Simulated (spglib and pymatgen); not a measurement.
Simulated powder pattern, Cu Kα1, λ = 1.54056 Å (kinematic, ideal powder, no thermal factors, no anomalous dispersion; the 14 strongest lines at most, above 1 %, up to 2θ = 90°):

```json
[
 {"2θ (°)": "12.69", "I/Imax (%)": "37"},
 {"2θ (°)": "21.61", "I/Imax (%)": "42"},
 {"2θ (°)": "22.99", "I/Imax (%)": "100"},
 {"2θ (°)": "23.47", "I/Imax (%)": "100"},
 {"2θ (°)": "23.90", "I/Imax (%)": "58"},
 {"2θ (°)": "29.25", "I/Imax (%)": "40"},
 {"2θ (°)": "30.16", "I/Imax (%)": "77"},
 {"2θ (°)": "30.42", "I/Imax (%)": "30"},
 {"2θ (°)": "32.44", "I/Imax (%)": "71"},
 {"2θ (°)": "33.72", "I/Imax (%)": "55"},
 {"2θ (°)": "36.89", "I/Imax (%)": "42"},
 {"2θ (°)": "39.92", "I/Imax (%)": "50"},
 {"2θ (°)": "41.20", "I/Imax (%)": "57"},
 {"2θ (°)": "46.57", "I/Imax (%)": "30"}
]
```

Task: To which candidate does the pattern belong?
(A) Rb3Ca2Cl7, I4/mmm (No. 139), a = b = 5.3565 Å, c = 27.1766 Å, α = β = γ = 90.00°
(B) Cs3CeCl6, Fm-3m (No. 225), a = b = c = 11.9827 Å, α = β = γ = 90.00°
(C) Rb2CeCl5, Pnma (No. 62), a = 13.1408 Å, b = 9.0251 Å, c = 8.2189 Å, α = β = γ = 90.00°
(D) Rb3SbCl6, Fm-3m (No. 225), a = b = c = 11.4016 Å, α = β = γ = 90.00°

Result: C, Rb2CeCl5, Pnma (No. 62), a = 13.1408 Å, b = 9.0251 Å, c = 8.2189 Å, α = β = γ = 90.00°

Other candidates: Rb3Ca2Cl7, DFT-relaxed, Materials Project mp-1209277; Rb3SbCl6, DFT-relaxed, Materials Project mp-1110728; Cs3CeCl6, DFT-relaxed, Materials Project mp-1112370.

Structure: Materials Project mp-1210098, relaxed with DFT. (spglib and pymatgen; tolerance 0.01 Å.)
